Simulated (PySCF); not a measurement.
# Exercise with solution: entropy of an ideal gas

NaH, SMILES [NaH].

Geometry: PBE0-D3(BJ)/def2-TZVPD.

PBE0-D3(BJ)/def2-TZVPD run with PySCF gives the harmonic wavenumbers 1171 cm⁻¹ and the rotational temperature 7.0809 K. The molar mass is 24.00 g/mol, the symmetry number 1, the spin multiplicity 1.

### Question
Work out the entropy at 298.15 K and 1 atm in the rigid-rotor, harmonic-oscillator model.

### Answer

Translation (Sackur–Tetrode at 1 atm): S = R[1.5 ln M + 2.5 ln T − 1.16487] = 148.4 J/(mol K).
Rotation: q = T/(σ θ) = 42.1, S = R[ln q + 1] = 39.4 J/(mol K).
Vibration: with u = 1.4388 ν/T, each mode gives R[u/(e^u − 1) − ln(1 − e^−u)]:
```
ν (cm⁻¹)  modes     u  S (J/(mol K))
--------  -----  ----  -------------
1171          1  5.65           0.19
```
These are all the modes. Sum 0.2 J/(mol K).
Spin: R ln 1 = 0.0 J/(mol K).
Total 188.0 J/(mol K); the program's own thermochemistry gives 188.0. Translation makes up 79 % and vibration 0 %. Anharmonicity, hindered rotation and orbital degeneracy are left out.
